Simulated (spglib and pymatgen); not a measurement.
Space group I4/mmm (No. 139); a = 3.4582 Å, b = 3.4582 Å, c = 9.4739 Å, α = 90.00°, β = 90.00°, γ = 90.00°

| atom | site | symmetry | x | y | z |
|---|---|---|---|---|---|
| Er | 2a | 4/mmm | 0.0000 | 0.0000 | 0.0000 |
| Fe | 4d | -4m2 | 0.0000 | 0.5000 | 0.2500 |
| B | 4e | 4mm | 0.0000 | 0.0000 | 0.3867 |

All Fe atoms are moved by 0.15 Å along [111], the rest is kept.

Problem. What space group results, and how do the sites split?

Solution. Monoclinic, point group m (order 2, from 16), Pearson symbol mS10. (No energy is implied.) Sites in one of the equivalent settings:

Space group Cm (No. 8); a = b = 4.8906 Å, c = 5.3309 Å, α = γ = 90.00°, β = 117.30°

```tsv
atom	site	symmetry	x	y	z
Er	2a	m	0.0000	0.0000	0.0000
Fe	4b	1	0.0000	0.2500	0.5281
B	2a	m	0.1133	0.5000	0.2266
B	2a	m	0.3867	0.0000	0.7734
```

Structure: Materials Project mp-3190, relaxed with DFT. (spglib and pymatgen; tolerance 0.01 Å.)
